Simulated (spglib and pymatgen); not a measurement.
**TbBi2IO4: one structure**

A powder of TbBi2IO4 is tetragonal.

Simulated powder pattern, Cu Kα, λ = 1.54184 Å (kinematic, ideal powder, no thermal factors, no anomalous dispersion; the 18 strongest lines at most, above 1 %, up to 2θ = 90°):

```json
[
 {"2θ (°)": "9.08", "I/Imax (%)": "2.7"},
 {"2θ (°)": "18.22", "I/Imax (%)": "3.1"},
 {"2θ (°)": "22.48", "I/Imax (%)": "3.0"},
 {"2θ (°)": "29.09", "I/Imax (%)": "100"},
 {"2θ (°)": "32.01", "I/Imax (%)": "32"},
 {"2θ (°)": "36.93", "I/Imax (%)": "11"},
 {"2θ (°)": "45.90", "I/Imax (%)": "17"},
 {"2θ (°)": "49.65", "I/Imax (%)": "27"},
 {"2θ (°)": "55.26", "I/Imax (%)": "34"},
 {"2θ (°)": "60.31", "I/Imax (%)": "11"},
 {"2θ (°)": "61.79", "I/Imax (%)": "12"},
 {"2θ (°)": "66.93", "I/Imax (%)": "5.6"},
 {"2θ (°)": "74.59", "I/Imax (%)": "7.2"},
 {"2θ (°)": "76.12", "I/Imax (%)": "5.9"},
 {"2θ (°)": "78.97", "I/Imax (%)": "5.4"},
 {"2θ (°)": "80.29", "I/Imax (%)": "12"},
 {"2θ (°)": "87.38", "I/Imax (%)": "4.3"},
 {"2θ (°)": "87.75", "I/Imax (%)": "11"}
]
```

Task: Index the lines and give the lattice centring and cell parameters.

Result: Centring P, a = b = 3.9545 Å, c = 9.7372 Å, α = β = γ = 90.00°. Lines: 9.08° (001), 18.22° (002), 22.48° (100), 29.09° (102), 32.01° (110), 36.93° (004), 45.90° (200), 49.65° (114), 55.26° (212), 60.31° (204), 61.79° (106), 66.93° (220), 74.59° (302), 76.12° (310), 78.97° (224), 80.29° (216), 87.38° (118), 87.75° (314). The structure behind the pattern has space group P4/mmm (No. 123); the lines alone need not fix it.

Structure: Materials Project mp-552857, relaxed with DFT. (spglib and pymatgen; tolerance 0.01 Å.)
